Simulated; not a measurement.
Input file for the program: R-RI-MP2/aug-cc-pVTZ on C2H4 (SMILES C=C) with ghost functions. Files ending in .json are basis or fitting sets from the Basis Set Exchange.

Input for the program:
```yaml
crystal:
  periodic: [false, false, false]
  atoms:
    - {symbol: C, position_ang: [0.35986761, 0.44810648, 0.16431055]}
    - {symbol: C, position_ang: [-0.46916370, -0.58047443, 0.06531643]}
    - {symbol: H, position_ang: [1.38235155, 0.32356084, 0.49942147]}
    - {symbol: H, position_ang: [0.04899682, 1.45623406, -0.08190693]}
    - {symbol: H, position_ang: [-1.49319873, -0.45764688, -0.26606901]}
    - {symbol: H, position_ang: [-0.15749477, -1.58745229, 0.31511058]}
basis:
  gaussian:
    orbitals: aug-cc-pVTZ
    fitting: {mean_field: def2-universal-JKFIT, correlation: aug-cc-pVTZ-RIFIT.json}
    ghost_atoms:
      - {symbol: As, position_ang: [0.09568188, -0.39598241, 3.74955954]}
      - {symbol: H, position_ang: [-1.27863552, -0.89973587, 3.32709142]}
      - {symbol: H, position_ang: [-0.29350576, 1.05435921, 3.49324156]}
      - {symbol: H, position_ang: [-0.31801190, -0.31199632, 5.21815856]}
magnetization: {spin_polarized: false}
correlation: {method: mp2, electrons: outside_noble_gas}
scf: {lower_state_search: off}
```

Program output:

```
WARN dft: RAYON_NUM_THREADS=1 ignored (pool sized by the plan → 1); use --threads N
Functional definition: HF
these checks for a lower state are left out or cut short: stability, starts, cluster_reference, orbital_swaps, neighbouring_geometries, increment
integrals: 0.37 GiB planned
542 factors; integrals over basis functions are off by at most 1.2e0 eV
mean field: 0.61 GiB planned
mean field evaluation 1: about -2122.3886 eV, gradient 2.7e1 eV
mean field evaluation 2: about -2123.9937 eV, gradient 1.0e1 eV
mean field evaluation 4: about -2124.2544 eV, gradient 1.4e-1 eV
mean field evaluation 8: about -2124.2545 eV, gradient 2.6e-6 eV
mean field -2124.25449830 eV, -78.0649129411 hartree, gradient 2.6e-6 eV, S^2 0.000000; 0 other end points of the search recorded, 0 dependent functions left out
2 core orbitals not correlated
725 factors; their error is unknown
reference -2124.25449830 eV, -78.0649129411 hartree; 6, 6 occupied and 304, 304 virtual orbitals, 725 factors
second order -9.24178371 eV of doubles, -0.00000000 eV of singles
Total energy: -2133.49628201 eV, -78.4045422283 hartree
Checks for a lower state left out: stability, starts, cluster_reference, orbital_swaps, neighbouring_geometries, increment
```

The calculation finished and met its thresholds.

Cost: about 1.6 core-seconds (a rough figure).
